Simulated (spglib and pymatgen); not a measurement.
Space group Immm (No. 71); a = 4.254 Å, b = 5.625 Å, c = 8.302 Å, α = β = γ = 90.00°

```json
[
 {"atom": "Tb", "site": "4j", "symmetry": "mm2", "x": "0.0000", "y": "0.5000", "z": "0.2021"},
 {"atom": "Ni", "site": "4h", "symmetry": "m2m", "x": "0.0000", "y": "0.2111", "z": "0.5000"},
 {"atom": "Sn", "site": "2a", "symmetry": "mmm", "x": "0.0000", "y": "0.0000", "z": "0.0000"}
]
```

Problem. Generate every atomic position in the conventional cell.

Solution. 10 atoms, in fractional coordinates:

| atom | x | y | z |
|---|---|---|---|
| Tb | 0.0000 | 0.5000 | 0.2021 |
| Tb | 0.0000 | 0.5000 | 0.7979 |
| Tb | 0.5000 | 0.0000 | 0.2979 |
| Tb | 0.5000 | 0.0000 | 0.7021 |
| Ni | 0.0000 | 0.2111 | 0.5000 |
| Ni | 0.0000 | 0.7889 | 0.5000 |
| Ni | 0.5000 | 0.2889 | 0.0000 |
| Ni | 0.5000 | 0.7111 | 0.0000 |
| Sn | 0.0000 | 0.0000 | 0.0000 |
| Sn | 0.5000 | 0.5000 | 0.5000 |

The structure is the DFT-relaxed one (GGA, GGA+U or r2SCAN) of Materials Project entry mp-1068217. Analysis: spglib and pymatgen, 0.01 Å.
